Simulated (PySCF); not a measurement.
Gas-phase reaction: 2 GeH₃F → GeH₂F₂ + GeH₄

Computed with PySCF (xtb for GFN2) and rigid-rotor harmonic-oscillator thermochemistry at 1 bar. † marks an energy on the PBE0/def2-TZVP geometry and frequencies; other levels use their own. MP2 freezes the core. 6-31G* has spherical d functions here. All species are closed-shell singlets. B3LYP is the form with VWN-RPA correlation. Ge: all electrons, no relativistic terms. GeH₂F₂: computed as isolated molecules; such fragments, hydroxides, amides, oligomers or adducts are transient or little studied in the gas. MP2 isn't extrapolated to the basis-set limit; its ΔH°(298 K) is -23.4 kJ in def2-SVP and -20.4 kJ in def2-TZVPP. The harmonic model lacks anharmonicity and excited electronic states, which grow with temperature; levels with a mode under 35 cm⁻¹ are left out.

```json
[
 {"level": "B3LYP/6-31G*", "ΔE electronic, kJ": "-23", "ΔH°(298 K), kJ": "-24", "ΔS°(298 K), J/K": "-9", "ΔG°(1800 K), kJ": "-9"},
 {"level": "B3LYP/def2-TZVP†", "ΔE electronic, kJ": "-16", "ΔH°(298 K), kJ": "-17", "ΔS°(298 K), J/K": "-9", "ΔG°(1800 K), kJ": "-2"},
 {"level": "BLYP/def2-TZVP†", "ΔE electronic, kJ": "-16", "ΔH°(298 K), kJ": "-17", "ΔS°(298 K), J/K": "-9", "ΔG°(1800 K), kJ": "-1"},
 {"level": "GFN2-xTB", "ΔE electronic, kJ": "6", "ΔH°(298 K), kJ": "8", "ΔS°(298 K), J/K": "-8", "ΔG°(1800 K), kJ": "23"},
 {"level": "HF/6-31G*", "ΔE electronic, kJ": "-18", "ΔH°(298 K), kJ": "-19", "ΔS°(298 K), J/K": "-10", "ΔG°(1800 K), kJ": "-3"},
 {"level": "HF/def2-TZVP†", "ΔE electronic, kJ": "-14", "ΔH°(298 K), kJ": "-15", "ΔS°(298 K), J/K": "-9", "ΔG°(1800 K), kJ": "0"},
 {"level": "MP2/def2-SVP†", "ΔE electronic, kJ": "-23", "ΔH°(298 K), kJ": "-23", "ΔS°(298 K), J/K": "-9", "ΔG°(1800 K), kJ": "-8"},
 {"level": "MP2/def2-TZVPP†", "ΔE electronic, kJ": "-20", "ΔH°(298 K), kJ": "-20", "ΔS°(298 K), J/K": "-9", "ΔG°(1800 K), kJ": "-5"},
 {"level": "r2SCAN/def2-TZVP†", "ΔE electronic, kJ": "-20", "ΔH°(298 K), kJ": "-21", "ΔS°(298 K), J/K": "-9", "ΔG°(1800 K), kJ": "-6"},
 {"level": "LDA/def2-TZVP†", "ΔE electronic, kJ": "-23", "ΔH°(298 K), kJ": "-24", "ΔS°(298 K), J/K": "-9", "ΔG°(1800 K), kJ": "-9"},
 {"level": "ωB97X-V/def2-TZVP†", "ΔE electronic, kJ": "-17", "ΔH°(298 K), kJ": "-18", "ΔS°(298 K), J/K": "-9", "ΔG°(1800 K), kJ": "-3"}
]
```
ΔH° is lowest at B3LYP/6-31G* and highest at GFN2-xTB. No reference value is set beside these.
